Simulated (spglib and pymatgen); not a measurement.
The cell below is in an arbitrary setting: basis, origin, orientation and order of atoms are not standard.

```xyz
4
Lattice="2.6168 -2.6168 -5.2367 -2.6168 2.6168 -5.2367 0.0000 5.2335 -10.4733" Properties=species:S:1:pos:R:3 pbc="T T T"
Dy     0.4219     0.7513    -4.9308
La    -2.1949     5.9848   -12.7858
La     0.4219     0.7513   -10.1675
La     0.4219     3.3681   -12.7858
```

Task: Determine the space group and list the independent atoms.

Result: Tetragonal, point group 4/mmm, Pearson symbol tI8; the primitive cell holds 4 atoms. Sites, in one of the equivalent choices of origin:

Space group I4/mmm (No. 139); a = 5.234 Å, b = 5.234 Å, c = 10.473 Å, α = 90.00°, β = 90.00°, γ = 90.00°

| atom | site | symmetry | x | y | z |
|---|---|---|---|---|---|
| La | 4d | -4m2 | 0.0000 | 0.5000 | 0.2500 |
| La | 2b | 4/mmm | 0.0000 | 0.0000 | 0.5000 |
| Dy | 2a | 4/mmm | 0.0000 | 0.0000 | 0.0000 |

Coordinates from mp-972908 of the Materials Project (computed, not measured). Worked out with spglib and pymatgen to 0.01 Å.
